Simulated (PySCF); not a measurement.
Gas-phase reaction: InH3 + 2 C2H5 ⇌ In(CH3)3 + CH4

Method: PySCF energies plus ideal-gas RRHO corrections (1 bar). S°(298 K) at PBE0/def2-TZVP differs from the NASA 1993 table for C2H5 (+9 J/mol/K); whether the harmonic model or the table's entry is off was not settled. † marks an energy on the PBE0/def2-TZVP geometry and frequencies; other levels use their own. MP2 freezes the core. Open shells (unrestricted): C2H5 (multiplicity 2); the rest are closed-shell singlets. In: scalar-relativistic def2 core potential, no spin-orbit coupling. Methyl groups turn as free rotors in In(CH3)3. InH3: computed as isolated molecules; such fragments, hydroxides, amides, oligomers or adducts are transient or little studied in the gas. MP2 isn't extrapolated to the basis-set limit; its ΔH°(298 K) is -425.1 kJ in def2-SVP and -476.1 kJ in def2-TZVPP. The harmonic model lacks anharmonicity and excited electronic states, which grow with temperature; levels with a mode under 35 cm⁻¹ are left out. Internal rotation in C2H5 is treated as a harmonic vibration of one conformer, which makes the entropy rough. Soft modes under 120 cm⁻¹ make the harmonic entropy rough for In(CH3)3.

ΔH° and ΔS° at 298 K: HF/def2-TZVP† -269 kJ, -185 J/K; MP2/def2-TZVPP† -476 kJ, -185 J/K; PBE/def2-SVP -400 kJ, -182 J/K; PBE0/def2-TZVP -406 kJ, -185 J/K; LDA/def2-TZVP† -468 kJ, -185 J/K.

Problem. With the heat capacities included, give log10 K (1 bar) at 600, 1000, 1400, 1600, 2000 K from HF/def2-TZVP†, MP2/def2-TZVPP†, PBE/def2-SVP, PBE0/def2-TZVP, LDA/def2-TZVP†.

Solution. 
```csv
T (K),HF/def2-TZVP†,MP2/def2-TZVPP†,PBE/def2-SVP,PBE0/def2-TZVP,LDA/def2-TZVP†
600,13.7,31.7,25.3,25.6,31.0
1000,4.2,15.0,11.2,11.4,14.6
1400,0.1,7.8,5.1,5.2,7.5
1600,-1.2,5.5,3.2,3.3,5.3
2000,-3.0,2.4,0.5,0.5,2.2
```
